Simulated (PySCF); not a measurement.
Gas-phase reaction: TiBr4 + 2 O ⇌ TiO2 + 2 Br2

Method: PySCF energies plus ideal-gas RRHO corrections (1 bar). † marks an energy on the PBE0/def2-TZVP geometry and frequencies; other levels use their own. CCSD(T) freezes the core. 6-31G* has spherical d functions here. Open shells (unrestricted): O (multiplicity 3); the rest are closed-shell singlets. Spin-orbit splitting is ignored; it lowers the true energy and changes the entropy of O. B3LYP is the form with VWN-RPA correlation. Br: all electrons, no relativistic terms. CCSD(T) isn't extrapolated to the basis-set limit. Warning, large T1 diagnostic: TiO2 (CCSD(T)/def2-SVP†).

| level | ΔH°(298 K), kJ |
|---|---|
| B3LYP/6-31G* | -179 |
| CCSD(T)/def2-SVP† | -78 |
| M06-2X/def2-TZVP† | ___ |
| PBE0/def2-SVP† | ___ |
| PBE0/def2-TZVP | -161 |

Task: Fill in the missing entries.

Result: 
- M06-2X/def2-TZVP†, ΔH°(298 K), kJ: -132
- PBE0/def2-SVP†, ΔH°(298 K), kJ: -150
